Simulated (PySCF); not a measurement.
Gas-phase reaction: 2 SnCl₂ + 2 CCl₃ ⇌ 2 SnCl₃ + C₂Cl₄

Computed with PySCF (xtb for GFN2) and rigid-rotor harmonic-oscillator thermochemistry at 1 bar. † marks an energy on the PBE0/def2-TZVP geometry and frequencies; other levels use their own. MP2 freezes the core. Open shells (unrestricted): CCl₃ (multiplicity 2), SnCl₃ (multiplicity 2); the rest are closed-shell singlets. GFN2 has no spin-polarisation term. Sn: scalar-relativistic def2 core potential, no spin-orbit coupling. SnCl₃: computed as isolated molecules; such fragments, hydroxides, amides, oligomers or adducts are transient or little studied in the gas. MP2 isn't extrapolated to the basis-set limit.

GFN2-xTB gives ΔH°(298 K) = -220 kJ.

What do MP2/def2-SVP†, PBE/def2-TZVP†, r2SCAN/def2-TZVP† give?

MP2/def2-SVP†: -336 kJ; PBE/def2-TZVP†: -238 kJ; r2SCAN/def2-TZVP†: -260 kJ. For scale, ΔH°(298 K) is -220 kJ at this level, -275 kJ at ωB97M-V/def2-TZVP†, and runs from -336 to -211 kJ over the 17 levels computed († marks an energy on the PBE0/def2-TZVP geometry).
